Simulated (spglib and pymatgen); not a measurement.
An unreduced description of a crystal follows.

```
FeNiP6
1.0
   -3.73968     4.35501    -3.44291
    1.00977    -0.88503    -6.54444
   -1.71553    -6.23431    -1.68014
Fe Ni P
2 2 12
Direct
  0.11335   0.12213   0.12682
  0.11335   0.62213   0.62682
  0.61335   0.62213   0.12682
  0.61335   0.12213   0.62682
  0.61690   0.97516   0.98340
  0.91546   0.96651   0.27331
  0.25276   0.12854   0.47064
  0.25276   0.82654   0.77264
  0.31124   0.27775   0.98033
  0.76999   0.47159   0.92258
  0.60980   0.26910   0.27024
  0.45671   0.48301   0.62072
  0.45671   0.77267   0.33106
  0.76999   0.76125   0.63292
  0.97394   0.41772   0.48100
  0.97394   0.11572   0.78300
```

Question: Reduce this cell to its standard setting and name the space group.

Answer: Monoclinic, point group 2/m, Pearson symbol mS32; the primitive cell holds 16 atoms. Sites, in one of the equivalent choices of origin:

Space group C2/m (No. 12); a = 10.9008 Å, b = 7.7268 Å, c = 7.7160 Å, α = γ = 90.00°, β = 134.89°

```tsv
atom	site	symmetry	x	y	z
Fe	4e	-1	0.2500	0.2500	0.0000
Ni	4f	-1	0.2500	0.2500	0.5000
P	4i	m	0.3444	0.0000	0.1979
P	4i	m	0.3530	0.0000	0.4964
P	8j	1	0.0057	0.1448	0.6566
P	8j	1	0.1446	0.3490	0.1394
```

Coordinates from mp-1224986 of the Materials Project (computed, not measured). Analysis: spglib and pymatgen, 0.01 Å.
